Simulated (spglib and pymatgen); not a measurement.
Space group I4₁md (No. 109); a = 4.3394 Å, b = 4.3394 Å, c = 14.8447 Å, α = 90.00°, β = 90.00°, γ = 90.00°

| atom | site | symmetry | x | y | z |
|---|---|---|---|---|---|
| Eu | 4a | 2mm. | 0.0000 | 0.0000 | 0.8325 |
| Al | 4a | 2mm. | 0.0000 | 0.0000 | 0.4152 |
| Ge | 4a | 2mm. | 0.0000 | 0.0000 | 0.2493 |

Question: Describe the stacking of atomic layers parallel to (100) and the surface mesh of an ideal cut.

Answer: Surface mesh 4.339 Å × 14.845 Å, angle 90.0°, area 64.42 Å². The stacking repeats (up to a lateral shift) every 2.170 Å. Layers (atoms within 0.1 Å grouped), per mesh:

```tsv
layer	height (Å)	atoms	gap to next (Å)
1	0.00	Al2 Eu2 Ge2	2.17
```

Structure: Materials Project mp-1206175, relaxed with DFT. By spglib and pymatgen, symprec 0.01 Å.
